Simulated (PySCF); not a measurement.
Gas-phase reaction: 4 GeCl2 + 2 H2O ⇌ 4 GeHCl + Cl2 + 2 ClO

Computed with PySCF and rigid-rotor harmonic-oscillator thermochemistry at 1 bar. † marks an energy on the PBE0/def2-TZVP geometry and frequencies. Open shells (unrestricted): ClO (multiplicity 2); the rest are closed-shell singlets. Spin-orbit splitting is ignored; it lowers the true energy and changes the entropy of ClO. Ge: all electrons, no relativistic terms. GeHCl: computed as isolated molecules; such fragments, hydroxides, amides, oligomers or adducts are transient or little studied in the gas.

BLYP/def2-TZVP† gives ΔH°(298 K) = 1429 kJ.

Q: What do M06-2X/def2-TZVP†, r2SCAN/def2-TZVP†, ωB97X-V/def2-TZVP† give?

A: M06-2X/def2-TZVP†: 1554 kJ; r2SCAN/def2-TZVP†: 1512 kJ; ωB97X-V/def2-TZVP†: 1493 kJ. For scale, ΔH°(298 K) is 1429 kJ at this level, 1518 kJ at ωB97M-V/def2-TZVP†, and runs from 1429 to 1554 kJ over the 14 levels computed.
